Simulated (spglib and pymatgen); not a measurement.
A powder of K₂Ti(SiO₃)₃ is trigonal.

Simulated powder pattern, Cu Kα, λ = 1.54184 Å (kinematic, ideal powder, no thermal factors, no anomalous dispersion; the 18 strongest lines at most, above 1 %, up to 2θ = 90°):

```tsv
2θ (°)	I/Imax (%)
15.51	90
17.44	62
23.42	13
24.96	69
25.79	13
27.45	44
29.35	100
30.45	35
31.31	56
35.31	14
35.87	29
36.06	39
38.77	20
39.77	12
44.24	37
50.62	13
57.82	19
62.39	12
```

Problem. Index the lines and give the lattice centring and cell parameters.

Solution. Centring R, a = b = 10.169 Å, c = 15.019 Å, α = β = 90.00°, γ = 120.00°. Lines: 15.51° (0 1 -1 2), 17.44° (1 1 -2 0), 23.42° (2 0 -2 2), 24.96° (1 1 -2 3)+(2 -1 -1 3), 25.79° (1 0 -1 4), 27.45° (3 -1 -2 1)+(2 1 -3 1), 29.35° (1 2 -3 2)+(3 -2 -1 2), 30.45° (3 0 -3 0), 31.31° (0 2 -2 4), 35.31° (2 2 -4 0), 35.87° (0006), 36.06° (3 -1 -2 4)+(2 1 -3 4), 38.77° (3 1 -4 2)+(4 -1 -3 2), 39.77° (4 -2 -2 3)+(2 2 -4 3), 44.24° (1 3 -4 4)+(4 -3 -1 4), 50.62° (2 1 -3 7)+(3 -1 -2 7), 57.82° (0 5 -5 4), 62.39° (3 1 -4 8)+(4 -1 -3 8). The structure behind the pattern has space group R3, hexagonal axes (No. 146); the lines alone need not fix it.

Coordinates from mp-556719 of the Materials Project (computed, not measured). By spglib and pymatgen, symprec 0.01 Å.
